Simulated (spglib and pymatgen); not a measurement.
## TbInIr in P-62m

Space group P-62m (No. 189); a = b = 7.455 Å, c = 3.985 Å, α = β = 90.00°, γ = 120.00°

| atom | site | symmetry | x | y | z |
|---|---|---|---|---|---|
| Tb | 3f | m2m | 0.0000 | 0.5935 | 0.0000 |
| In | 3g | m2m | 0.7451 | 0.7451 | 0.5000 |
| Ir | 1a | -62m | 0.0000 | 0.0000 | 0.0000 |
| Ir | 2d | -6.. | 0.3333 | 0.6667 | 0.5000 |

Task: Do the factor-group analysis of the Γ-point phonons.

Result: Point group -6m2, 9 atoms in the primitive cell, 27 modes. Γ = 2A1' + 2A2' + 7E' + A1'' + 4A2'' + 2E''. Acoustic: E' + A2''. IR active: 6E' + 3A2''. Raman active: 2A1' + 6E' + 2E''. Silent: 2A2' + A1''. (Labels as in phonopy's character tables, standard setting.)

Structure: Materials Project mp-22032, relaxed with DFT. (spglib and pymatgen; tolerance 0.01 Å.)
